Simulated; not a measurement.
We look at the energy of one form of K2PtH4 over another. The value is E(A) − E(B), in meV per atom.

A: K2PtH4 (I4/mmm), 7 atoms in the cell; this is a cell from a database of computed structures that this text hasn't matched to a measured one, k-point mesh 8×8×8 on the run's own vectors.
```
CELL_PARAMETERS angstrom
      2.91419     2.91419    -3.90095
     -2.91419     2.91419     3.90095
      2.91419    -2.91419     3.90095
ATOMIC_POSITIONS crystal
  K  0.50000 0.25000 0.75000
  K  0.50000 0.75000 0.25000
  H  0.00000 0.20132 0.79868
  H  0.00000 0.79868 0.20132
  H  0.40264 0.20132 0.20132
  H  0.59736 0.79868 0.79868
  Pt 0.00000 0.00000 0.00000
```

B: K2PtH4 (P4₂/mnm), 14 atoms in the cell; this is a cell from a database of computed structures that this text hasn't matched to a measured one, k-point mesh 6×6×4 on the run's own vectors.
```yaml
crystal:
  lattice:
    - [5.65501, 0.00000, 0.00000]
    - [0.00000, 5.65501, 0.00000]
    - [0.00000, 0.00000, 8.22852]
  atoms:
    - { symbol: K, position: [0.50000, 0.00000, 0.25000] }
    - { symbol: K, position: [0.50000, 0.00000, 0.75000] }
    - { symbol: K, position: [0.00000, 0.50000, 0.25000] }
    - { symbol: K, position: [0.00000, 0.50000, 0.75000] }
    - { symbol: H, position: [0.20754, 0.20754, 0.00000] }
    - { symbol: H, position: [0.79246, 0.79246, 0.00000] }
    - { symbol: H, position: [0.29246, 0.70754, 0.50000] }
    - { symbol: H, position: [0.70754, 0.29246, 0.50000] }
    - { symbol: H, position: [0.00000, 0.00000, 0.20160] }
    - { symbol: H, position: [0.00000, 0.00000, 0.79840] }
    - { symbol: H, position: [0.50000, 0.50000, 0.70160] }
    - { symbol: H, position: [0.50000, 0.50000, 0.29840] }
    - { symbol: Pt, position: [0.00000, 0.00000, 0.00000] }
    - { symbol: Pt, position: [0.50000, 0.50000, 0.50000] }
```

All numbers come from an electronic-structure code, plane waves with PAW, the program's default PAW set, cutoff 420 eV, 500 eV for r2SCAN. The structures are at rest with PBE; other levels are single points on them. HSE06 runs on coarser k-point meshes, mended by the PBE difference between the two meshes. Neutral cells; Fermi-Dirac smearing of at most 0.05 eV in the solids, energies taken to zero width. The lattices are those relaxed with PBE, so at other levels the solids can be strained, which adds to the spread. A dispersion term (D3(BJ), or D4 for r2SCAN) was computed beside these levels and is taken off wherever the name lacks it. Nuclei at rest; no vibrational terms. Cells are local rest points, mostly with their start's symmetry. The runs are scalar-relativistic, without spin-orbit coupling.

Problem. Estimate the value that HSE06 returns for this input.

Solution. 0 meV/atom for A less B, too close to call.

Problem. List the value at the remaining levels and say how far they part.

Solution. 
| Functional | value (meV/atom) | less HSE06 |
|---|---|---|
| r2SCAN | 1 | 1 |

The levels shown span only 1 meV/atom, too little to tell them apart.
